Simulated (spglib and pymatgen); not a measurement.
Space group Fd-3m, origin choice 1 (No. 227); a = b = c = 8.131 Å, α = β = γ = 90.00°

```
atom  site  symmetry       x       y       z
----  ----  --------  ------  ------  ------
Zr      8b      -43m  0.5000  0.5000  0.5000
Ti     16c      .-3m  0.1250  0.1250  0.1250
H      32e       .3m  0.3557  0.3557  0.3557
```

Q: Decompose the zone-centre vibrations into irreducible representations and say which are IR or Raman active.

A: Point group m-3m, 14 atoms in the primitive cell, 42 modes. Γ = A1g + Eg + T1g + 3T2g + 2A2u + 2Eu + 5T1u + 2T2u. Acoustic: T1u. IR active: 4T1u. Raman active: A1g + Eg + 3T2g. Silent: T1g + 2A2u + 2Eu + 2T2u. (Labels as in phonopy's character tables, standard setting.)

Q: Which tensor components does the point group allow?

A: 
- Point group = m-3m
- Centre of inversion = yes
- Chiral (Sohncke) group = no
- Spontaneous polarisation = forbidden
- Dielectric tensor = 1 independent; non-zero ε11, ε22, ε33
- Piezoelectric tensor = all zero
- Elastic tensor = 3 independent; non-zero C11, C12, C13, C22, C23, C33, C44, C55, C66

(Cartesian frame: a along x, b in the xy plane; Voigt indices.)

Structure: Materials Project mp-690799, relaxed with DFT. Analysis: spglib and pymatgen, 0.01 Å.
